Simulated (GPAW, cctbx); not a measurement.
# (ZrC)2(TaC)2: what bonding does to one electron reflection, worked out

(ZrC)2(TaC)2, P4/nmm (no. 129, origin choice 1), a = 3.2430 Å, b = 3.2430 Å, c = 9.1681 Å, α = 90.00°, β = 90.00°, γ = 90.00°.

| atom | mult. | x | y | z |
| --- | --- | --- | --- | --- |
| Ta1 | 2 | 1/2 | 0 | 0.3744 |
| Zr1 | 2 | 1/2 | 0 | 0.8731 |
| C1 | 2 | 0 | 1/2 | 0.8669 |
| C2 | 2 | 0 | 1/2 | 0.3806 |

The cell is a (ZrC)2(TaC)2 superlattice along [001] of the rock-salt type, started at the mean lattice constant and relaxed freely, with no substrate.

A DFT run (GPAW, PBE, 550 eV, 8×8×3 k-points (along the axes of the calculation cell), Fermi–Dirac width 0.1 eV) gives the static X-ray structure factor of 001 as 47.284 e for the conventional cell; superposed free atoms give 47.423 e. **Problem.** Find the Fourier component V of the crystal potential and the two-beam extinction distance at 200 kV in both cases.

**1. Geometry**

The cell volume is Ω = 96.42 Å³ and d(001) = 9.1681 Å, so g = 1/d = 0.1091 Å⁻¹.

**2. The nuclei**

Electrons feel nuclei as well as electrons, so the nuclear charges are summed with the same phases.

Phase sums Σ exp(2πi h·x), turned so that the total is real and positive: Ta +1.409, Zr -1.398, C +0.123. Then F_Z = 73 × (+1.409) + 40 × (-1.398) + 6 × (+0.123) = 47.69 e. The electron term has the same sign for this reflection.

**3. Mott–Bethe**

Poisson's equation, term by term, gives V = (e/4πε₀)(F_Z − F)/(πΩg²), with e/4πε₀ = 14.3996 V Å.

The prefactor is 14.3996 × 9.1681²/(π × 96.42) = 3.99575 V per electron. Free atoms: (47.69 − 47.423) × 3.99575 = 1.050 V. Crystal: (47.69 − 47.284) × 3.99575 = 1.605 V. F changes by -0.29 % and V by +52.9 %: the same 0.14 e is measured against F_Z − F = 0.3 e in place of F = 47.4 e.

**4. Extinction distance**

In the two-beam case ξ = 1/(λU) with U = 2γm₀eV/h², that is ξ = 150.41 V Å²/(γλV).

At 200 kV, λ = 0.02508 Å and γ = 1.3914. Free atoms: ξ = 4106 Å. Crystal: ξ = 2685 Å. The thickness fringes go as sin²(πt/ξ), so the two patterns slip by a quarter of a period when t|1/ξ₁ − 1/ξ₀| = 1/4, at t ≈ 194 nm. Thermal motion, absorption and many-beam coupling, left out here, change a real pattern.

**5. Answer**

V(001) is 1.61 V against 1.05 V, and ξ is 2685 against 4106 Å. Limits: static atoms, two beams.

Run times and hardware (ZrTaC2), on shared hosts:

| program | run | level | atoms | k-mesh | cutoff | hardware | wall time |
| --- | --- | --- | --- | --- | --- | --- | --- |
| GPAW | relaxation | PBE | 8 | 7×7×3 | 670 eV | 4 MPI ranks of Arm Neoverse V1 | 1.7 min |
| GPAW | SCF and density | PBE | 8 | 8×8×3 | 550 eV | 4 MPI ranks of Arm Neoverse V1 | 35 s |
| cctbx | structure factors | – | – | – | – | 1 thread of Arm Neoverse V1 | 0.33 s |

Each time is that of one step. Some steps read the files of earlier runs, which need not all be listed here.
